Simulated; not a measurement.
# The potential step between two gates: 2H-WSe2 under 2H-MoSSe, AB

Two oppositely charged gates put a neutral stack in a displacement field D. The voltage between them is D/ε₀ times an electrical distance, shorter than the real one because the stack screens.

Set-up. Plane waves with PAW datasets (the program's set soft_2), PBE-D3(BJ); isolated slab, charged sheets 4.5 Å from the outer atoms behind model barriers, atoms held. Voltages count from the uncharged case.

```
  run  D/ε₀ (V/nm)  step in an electron's potential, upper less lower gate (eV)
run 1        0.000                                                        0.000
run 2        0.543                                                        0.422
run 3        1.086                                                        0.844
run 4        2.171                                                        1.688
run 5        4.343                                                            ?
```

Q: Estimate the withheld value from the rows shown.

A least-squares line through the 4 rows shown has slope 0.7775 and intercept −0.0001; no row lies more than 0.001 eV off it. The size of the slope, 0.778 nm, is the electrical distance; the sheets are 1.865 nm apart, and screening reaches beyond the outer atoms. At 4.343 it gives 0.7775 × 4.343 + (−0.0001) = 3.377 eV, beyond the rows fitted. Rounding and scatter of the rows alone allow about ±0.003 eV there.

The run itself gives 3.376 eV: a miss of −0.001 eV, or 0.0 % of the value. Screening stays linear to within 1 % over this range.

Caveats: The gates are model sheets, not atoms. Spin-orbit coupling is left out, which changes the bands of elements this heavy.

Measured cost of this study's runs, whether or not they are used above (PBE-D3(BJ), MoWSe3S, 6 atoms, cutoff 420 eV), all on 4 threads of Arm Neoverse V2, shared host:

| run | k-mesh | runs | wall time |
| --- | --- | --- | --- |
| cell relaxation | 12×12×1 | 1 | 75 s |
| SCF, bands and DOS | 24×24×1 | 3 | 73 to 89 s each |
| SCF and bands | 24×24×1 | 2 | 79 s each |

[Logs are printed without paths, hosts, clocks, repeated set-up lines and the standing remarks that a program may print on its own settings, such as how far it seeks lower states.]
